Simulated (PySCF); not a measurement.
Gas-phase reaction: 3 InF + 4 Cl → 2 InCl2 + InF3

Computed with PySCF (xtb for GFN2) and rigid-rotor harmonic-oscillator thermochemistry at 1 bar. † marks an energy on the PBE0/def2-TZVP geometry and frequencies; other levels use their own. MP2 and CCSD(T) freeze the core. Open shells (unrestricted): Cl (multiplicity 2, electronic degeneracy 6), InCl2 (multiplicity 2); the rest are closed-shell singlets. GFN2 has no spin-polarisation term. Spin-orbit splitting is ignored; it lowers the true energy and changes the entropy of Cl. B3LYP is the form with VWN-RPA correlation. In: scalar-relativistic def2 core potential, no spin-orbit coupling. InCl2: computed as isolated molecules; such fragments, hydroxides, amides, oligomers or adducts are transient or little studied in the gas. MP2 isn't extrapolated to the basis-set limit; its ΔH°(298 K) is -866.7 kJ in def2-SVP and -859.1 kJ in def2-TZVPP. CCSD(T) isn't extrapolated to the basis-set limit; its ΔH°(298 K) is -776.1 kJ in def2-SVP and -813.6 kJ in def2-TZVPP. The harmonic model lacks anharmonicity and excited electronic states, which grow with temperature; levels with a mode under 35 cm⁻¹ are left out. Soft modes under 120 cm⁻¹ make the harmonic entropy rough for InCl2.

| level | ΔE electronic, kJ | ΔH°(298 K), kJ | ΔS°(298 K), J/K | ΔG°(600 K), kJ |
|---|---|---|---|---|
| B3LYP/def2-TZVP† | -770 | -765 | -444 | -498 |
| BLYP/def2-TZVP† | -744 | -739 | -444 | -473 |
| CCSD(T)/def2-SVP† | -781 | -776 | -444 | -510 |
| GFN2-xTB | -585 | -582 | -415 | -334 |
| HF/def2-TZVP† | -650 | -645 | -444 | -378 |
| M06-2X/def2-TZVP† | -918 | -913 | -444 | -647 |
| MP2/def2-SVP† | -872 | -867 | -444 | -600 |
| MP2/def2-TZVPP† | -864 | -859 | -444 | -592 |
| ωB97M-V/def2-TZVP† | -879 | -874 | -444 | -607 |
ΔH° is lowest at M06-2X/def2-TZVP† and highest at GFN2-xTB. No reference value is set beside these.
